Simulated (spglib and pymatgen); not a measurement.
# Cs3Nb2AsSe11: one structure

Space group Cc (No. 9); a = 15.6503 Å, b = 14.3621 Å, c = 10.4352 Å, α = 90.00°, β = 97.23°, γ = 90.00°

| atom | site | symmetry | x | y | z |
|---|---|---|---|---|---|
| Cs | 4a | 1 | 0.2782 | 0.0769 | 0.3452 |
| Cs | 4a | 1 | 0.3871 | 0.4317 | 0.1036 |
| Cs | 4a | 1 | 0.1359 | 0.4231 | 0.4326 |
| Nb | 4a | 1 | 0.1887 | 0.7307 | 0.3306 |
| Nb | 4a | 1 | 0.0069 | 0.2015 | 0.0164 |
| As | 4a | 1 | 0.4203 | 0.1681 | 0.7725 |
| Se | 4a | 1 | 0.2715 | 0.1645 | 0.6748 |
| Se | 4a | 1 | 0.0901 | 0.0466 | 0.0739 |
| Se | 4a | 1 | 0.4949 | 0.1164 | 0.5889 |
| Se | 4a | 1 | 0.1798 | 0.2885 | 0.0807 |
| Se | 4a | 1 | 0.4888 | 0.6822 | 0.2646 |
| Se | 4a | 1 | 0.2933 | 0.1940 | 0.0148 |
| Se | 4a | 1 | 0.2536 | 0.5897 | 0.2751 |
| Se | 4a | 1 | 0.3623 | 0.3320 | 0.4360 |
| Se | 4a | 1 | 0.0242 | 0.6743 | 0.3184 |
| Se | 4a | 1 | 0.0856 | 0.1014 | 0.8576 |
| Se | 4a | 1 | 0.0660 | 0.2424 | 0.6369 |

### Question
List the spots of the zero-order Laue zone for the beam along [011].

### Answer
one of each Friedel pair, out to 0.42 1/Å (kinematic intensities, thin crystal, no double diffraction; above 0.5 % of the strongest):

| hkl | g (1/Å) | d (Å) | I (%) |
|---|---|---|---|
| 200 | 0.129 | 7.763 | 6.3 |
| 1 1 -1 | 0.129 | 7.724 | 8.2 |
| 1 -1 1 | 0.141 | 7.090 | 55 |
| 3 1 -1 | 0.216 | 4.622 | 11 |
| 3 -1 1 | 0.237 | 4.218 | 13 |
| 0 2 -2 | 0.238 | 4.199 | 2.3 |
| 400 | 0.258 | 3.882 | 19 |
| 2 -2 2 | 0.282 | 3.545 | 52 |
| 5 1 -1 | 0.332 | 3.014 | 0.6 |
| 4 2 -2 | 0.333 | 3.007 | 30 |
| 5 -1 1 | 0.355 | 2.820 | 100 |
| 1 3 -3 | 0.356 | 2.805 | 3.9 |
| 4 -2 2 | 0.368 | 2.716 | 18 |
| 1 -3 3 | 0.369 | 2.707 | 46 |
| 3 3 -3 | 0.388 | 2.575 | 40 |
| 3 -3 3 | 0.423 | 2.363 | 24 |

Structure: Materials Project mp-683903, relaxed with DFT. By spglib and pymatgen, symprec 0.01 Å.
